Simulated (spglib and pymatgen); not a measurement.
The cell below is in an arbitrary setting: basis, origin, orientation and order of atoms are not standard.

```yaml
crystal:
  lattice:
    - [3.65756, 2.11169, -4.65027]
    - [7.31512, 4.22339, -2.32513]
    - [0.00000, -4.22339, 2.32513]
  atoms:
    - { symbol: Ba, position: [0.91692, 0.88962, 0.60697] }
    - { symbol: F, position: [0.44725, 0.12446, 0.94579] }
    - { symbol: F, position: [0.38659, 0.65479, 0.26816] }
    - { symbol: F, position: [0.10844, 0.12446, 0.26816] }
    - { symbol: F, position: [0.10844, 0.46327, 0.60697] }
    - { symbol: F, position: [0.72541, 0.65479, 0.94579] }
    - { symbol: F, position: [0.72541, 0.31597, 0.60697] }
    - { symbol: Ni, position: [0.91692, 0.38962, 0.60697] }
```

Question: What is the symmetry of this crystal? Give space group, standard cell and sites.

Answer: Trigonal, point group -3m, Pearson symbol hR8; the primitive cell holds 8 atoms. Sites, in one of the equivalent choices of origin:

Space group R-3m, hexagonal axes (No. 166); a = 7.3151 Å, b = 7.3151 Å, c = 6.9754 Å, α = 90.00°, β = 90.00°, γ = 120.00°

```csv
atom,site,symmetry,x,y,z
Ba,3b,-3m,0.0000,0.0000,0.5000
Ni,3a,-3m,0.0000,0.0000,0.0000
F,18h,.m,0.1129,0.2259,0.1522
```

The structure is the DFT-relaxed one (GGA, GGA+U or r2SCAN) of Materials Project entry mp-613910. (spglib and pymatgen; tolerance 0.01 Å.)
